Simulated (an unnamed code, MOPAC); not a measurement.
Reaction (SMILES): CC(C)C=O + 5 [H][H] (H2) -> 4 C (CH4) + O (H2O)

Wanted: energy of full hydrogenation (enthalpy at 298 K), in kcal/mol. Conventions: no dispersion term unless named; non-relativistic; no spin-orbit coupling. Ab initio and DFT rows: single points at B3LYP-D3(BJ) geometries (unnamed code), with unscaled harmonic terms from B3LYP/6-31G* (unnamed code) at its own minima. Semi-empirical rows: MOPAC heats of formation at their own minima for 298 K.

| species | coefficient | E at HF/STO-3G (unnamed code), Eh | E at PBE0/def2-TZVPD (unnamed code), Eh | H(298 K) - E, kcal/mol | heat of formation at PM6 (MOPAC), kcal/mol |
|---|---|---|---|---|---|
| CC(C)C=O | -1 | -228.10418 | -232.27139 | 75.61 | -47.59 |
| [H][H] (H2) | -5 | -1.11653 | -1.16825 | 8.44 | -25.73 |
| C (CH4) | +4 | -39.72674 | -40.47422 | 30.76 | -12.29 |
| O (H2O) | +1 | -74.96339 | -76.38086 | 15.65 | -54.31 |

Measured values: Active Thermochemical Tables 1.112 (ions: stationary electron), as tabulated in the package chemicals; CRC Handbook, as tabulated in the package chemicals; they hold spin-orbit and core effects, anharmonicity and other conformers.  Value to compare with, the measured value: -77.5 kcal/mol. 1 Eh = 627.5095 kcal/mol.

**Question.** Work the quantity out at each level, and compare with the measured value.

**Answer.** 
- HF/STO-3G: the sum of coefficient times E is -0.18352 Eh, or -115.16 kcal/mol; the thermal terms add 20.88. Result: -94.3 kcal/mol. Its error against the measured value is -16.8 kcal/mol.
- PBE0/def2-TZVPD: the sum of coefficient times E is -0.16510 Eh, or -103.60 kcal/mol; the thermal terms add 20.88. Result: -82.7 kcal/mol. Its error against the measured value is -5.2 kcal/mol.
- PM6: the sum of coefficient times heat of formation is 72.77 kcal/mol; it needs no thermal term. Its error against the measured value is 150.3 kcal/mol.
